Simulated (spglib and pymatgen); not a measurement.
Simulated powder pattern, Co Kα, λ = 1.79026 Å (kinematic, ideal powder, no thermal factors, no anomalous dispersion; the 14 strongest lines at most, above 1 %, up to 2θ = 90°):

```csv
2θ (°),I/Imax (%)
30.49,40
36.60,100
47.56,24
57.55,52
58.24,26
63.45,9.7
69.54,15
77.80,11
81.24,19
83.01,9.0
```

### Question
Which structure gives this pattern?
A) Ni3Ge, Pm-3m (No. 221), a = b = c = 3.5303 Å, α = β = γ = 90.00°
B) Be3Ni, I4/mmm (No. 139), a = b = 3.1391 Å, c = 6.8090 Å, α = β = γ = 90.00°
C) BeTe, F-43m (No. 216), a = b = c = 5.6629 Å, α = β = γ = 90.00°
D) Ni2Ge, P6₃/mmc (No. 194), a = b = 3.9798 Å, c = 5.0239 Å, α = β = 90.00°, γ = 120.00°

### Answer
B, Be3Ni, I4/mmm (No. 139), a = b = 3.1391 Å, c = 6.8090 Å, α = β = γ = 90.00°

Other candidates: BeTe, DFT-relaxed, Materials Project mp-252; Ni3Ge, DFT-relaxed, Materials Project mp-21008; Ni2Ge, DFT-relaxed, Materials Project mp-1594.

Structure: Materials Project mp-865168, relaxed with DFT. By spglib and pymatgen, symprec 0.01 Å.
